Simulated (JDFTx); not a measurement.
An input for a modified build of JDFTx (Co(100), linear PCM (GLSSA13), water, 1 M NaF; bohr, hartree) and the course of its log:

```
lattice \
  4.6946188891 0.0000000000 0.0000000000 \
  0.0000000000 4.6946188891 0.0000000000 \
  0.0000000000 0.0000000000 35.9047963679
coords-type Lattice
ion Co 0.0000000000 0.0000000000 -0.1849110530 0
ion Co 0.5000000000 0.5000000000 -0.0924555260 0
ion Co 0.0000000000 0.0000000000 0.0000000000 0
ion Co 0.5000000000 0.5000000000 0.0924555260 0
ion Co 0.0000000000 0.0000000000 0.1849110530 0
ion-species pseudo/co_pbe_v1.2.upf
elec-cutoff 20 100
elec-ex-corr gga-PBE
coulomb-interaction Slab 001
coulomb-truncation-embed 0 0 0
kpoint-folding 10 10 1
elec-smearing Fermi 0.004
elec-n-bands 58
spintype z-spin
elec-initial-magnetization 8.5 no
initial-magnetic-moments Co 1.7 1.7 1.7 1.7 1.7
elec-initial-charge -0.0616
electronic-scf nIterations 100 energyDiffThreshold 1e-08 mixFraction 0.3
fluid LinearPCM
pcm-variant GLSSA13
fluid-solvent H2O
fluid-cation Na+ 1
fluid-anion F- 1
fluid-minimize nIterations 400 knormThreshold 1e-11
wavefunction read f0.wfns
elec-initial-eigenvals f0.eigenvals
fluid-initial-state f0.fluidState
dump-name f0_q0.$VAR
dump End State Ecomponents EigStats BandEigs Forces ElecDensity IonicPositions Fillings Kpoints Dtot FluidDebug BoundCharge FluidDensity
```

```
[one cycle in 5 is shown, and the last three; fluid-solver lines are left out]
	FillingsUpdate:  mu: -0.243057629  nElectrons: 84.938400  magneticMoment: [ Abs: 9.62218  Tot: +8.85209 ]
SCF: Cycle:  0   F: -741.687574856006677   dF: +1.732e+00   |Residual|: 5.937e-01   |deigs|: 3.088e-03
	FillingsUpdate:  mu: -0.210077934  nElectrons: 84.938400  magneticMoment: [ Abs: 9.47455  Tot: +8.79673 ]
SCF: Cycle:  5   F: -743.398295031060570   dF: -6.988e-03   |Residual|: 1.221e-01   |deigs|: 5.407e-03
	FillingsUpdate:  mu: -0.179891256  nElectrons: 84.938400  magneticMoment: [ Abs: 9.57406  Tot: +8.81698 ]
SCF: Cycle: 10   F: -743.421482155456147   dF: -3.093e-04   |Residual|: 5.663e-03   |deigs|: 5.142e-03
	FillingsUpdate:  mu: -0.171530437  nElectrons: 84.938400  magneticMoment: [ Abs: 9.60498  Tot: +8.83118 ]
SCF: Cycle: 15   F: -743.421673837765979   dF: -3.109e-05   |Residual|: 2.232e-03   |deigs|: 2.819e-04
	FillingsUpdate:  mu: -0.173854680  nElectrons: 84.938400  magneticMoment: [ Abs: 9.60228  Tot: +8.84090 ]
SCF: Cycle: 20   F: -743.421685822514746   dF: -1.578e-06   |Residual|: 3.211e-04   |deigs|: 5.994e-04
	FillingsUpdate:  mu: -0.173277813  nElectrons: 84.938400  magneticMoment: [ Abs: 9.60136  Tot: +8.84144 ]
SCF: Cycle: 25   F: -743.421686829201235   dF: -3.845e-07   |Residual|: 9.946e-05   |deigs|: 2.165e-04
	FillingsUpdate:  mu: -0.173267975  nElectrons: 84.938400  magneticMoment: [ Abs: 9.60144  Tot: +8.84133 ]
SCF: Cycle: 30   F: -743.421686832409478   dF: +3.212e-09   |Residual|: 6.534e-05   |deigs|: 7.965e-05
	FillingsUpdate:  mu: -0.173262826  nElectrons: 84.938400  magneticMoment: [ Abs: 9.60148  Tot: +8.84116 ]
SCF: Cycle: 35   F: -743.421686847637261   dF: -4.491e-08   |Residual|: 4.202e-05   |deigs|: 3.175e-05
	FillingsUpdate:  mu: -0.173285341  nElectrons: 84.938400  magneticMoment: [ Abs: 9.60148  Tot: +8.84111 ]
SCF: Cycle: 40   F: -743.421686849824937   dF: -4.644e-08   |Residual|: 4.261e-05   |deigs|: 3.796e-05
	FillingsUpdate:  mu: -0.173277790  nElectrons: 84.938400  magneticMoment: [ Abs: 9.60148  Tot: +8.84111 ]
SCF: Cycle: 45   F: -743.421686821709613   dF: +3.074e-08   |Residual|: 7.583e-05   |deigs|: 8.467e-06
	FillingsUpdate:  mu: -0.173295222  nElectrons: 84.938400  magneticMoment: [ Abs: 9.60148  Tot: +8.84111 ]
SCF: Cycle: 50   F: -743.421686842913459   dF: -1.321e-08   |Residual|: 5.622e-05   |deigs|: 1.335e-05
	FillingsUpdate:  mu: -0.173283637  nElectrons: 84.938400  magneticMoment: [ Abs: 9.60148  Tot: +8.84111 ]
SCF: Cycle: 55   F: -743.421686850161564   dF: -2.807e-08   |Residual|: 3.297e-05   |deigs|: 2.064e-05
	FillingsUpdate:  mu: -0.173283057  nElectrons: 84.938400  magneticMoment: [ Abs: 9.60148  Tot: +8.84111 ]
SCF: Cycle: 60   F: -743.421686834262232   dF: +1.872e-08   |Residual|: 6.465e-05   |deigs|: 5.615e-06
	FillingsUpdate:  mu: -0.173282332  nElectrons: 84.938400  magneticMoment: [ Abs: 9.60148  Tot: +8.84111 ]
SCF: Cycle: 65   F: -743.421686850940887   dF: -5.542e-08   |Residual|: 4.416e-05   |deigs|: 9.386e-06
	FillingsUpdate:  mu: -0.173281572  nElectrons: 84.938400  magneticMoment: [ Abs: 9.60148  Tot: +8.84111 ]
SCF: Cycle: 70   F: -743.421686830438148   dF: +2.137e-08   |Residual|: 7.644e-05   |deigs|: 3.669e-06
	FillingsUpdate:  mu: -0.173286618  nElectrons: 84.938400  magneticMoment: [ Abs: 9.60148  Tot: +8.84111 ]
SCF: Cycle: 75   F: -743.421686849486491   dF: +2.006e-09   |Residual|: 4.803e-05   |deigs|: 4.258e-06
	FillingsUpdate:  mu: -0.173293667  nElectrons: 84.938400  magneticMoment: [ Abs: 9.60148  Tot: +8.84111 ]
SCF: Cycle: 80   F: -743.421686767459732   dF: +8.397e-08   |Residual|: 1.491e-04   |deigs|: 1.014e-05
	FillingsUpdate:  mu: -0.173283164  nElectrons: 84.938400  magneticMoment: [ Abs: 9.60148  Tot: +8.84111 ]
SCF: Cycle: 85   F: -743.421686850160654   dF: -2.329e-08   |Residual|: 4.227e-05   |deigs|: 1.599e-05
	FillingsUpdate:  mu: -0.173284612  nElectrons: 84.938400  magneticMoment: [ Abs: 9.60148  Tot: +8.84111 ]
SCF: Cycle: 90   F: -743.421686849519801   dF: -1.370e-07   |Residual|: 5.337e-05   |deigs|: 1.296e-05
	FillingsUpdate:  mu: -0.173273468  nElectrons: 84.938400  magneticMoment: [ Abs: 9.60148  Tot: +8.84111 ]
SCF: Cycle: 95   F: -743.421686793212189   dF: +5.771e-08   |Residual|: 9.879e-05   |deigs|: 8.862e-06
	FillingsUpdate:  mu: -0.173281857  nElectrons: 84.938400  magneticMoment: [ Abs: 9.60148  Tot: +8.84111 ]
SCF: Cycle: 97   F: -743.421686825476399   dF: +2.655e-08   |Residual|: 7.934e-05   |deigs|: 8.021e-06
	FillingsUpdate:  mu: -0.173293345  nElectrons: 84.938400  magneticMoment: [ Abs: 9.60148  Tot: +8.84111 ]
SCF: Cycle: 98   F: -743.421686851918366   dF: -2.644e-08   |Residual|: 2.522e-05   |deigs|: 1.238e-05
	FillingsUpdate:  mu: -0.173281329  nElectrons: 84.938400  magneticMoment: [ Abs: 9.60148  Tot: +8.84111 ]
SCF: Cycle: 99   F: -743.421686819031947   dF: +3.289e-08   |Residual|: 7.898e-05   |deigs|: 1.326e-05
SCF: None of the convergence criteria satisfied after 100 iterations.
IonicMinimize: Iter:   0  F: -743.421686819031947  |grad|_K:  0.000e+00
IonicMinimize: Converged (|grad|_K<1.000000e-04).
```

This run gave no converged result. The loop ran out of cycles short of its threshold. It has stalled and not diverged: the last ten energies span 6e-08 Ha, so the total is near its end, but levels, forces and charges aren't shown converged.
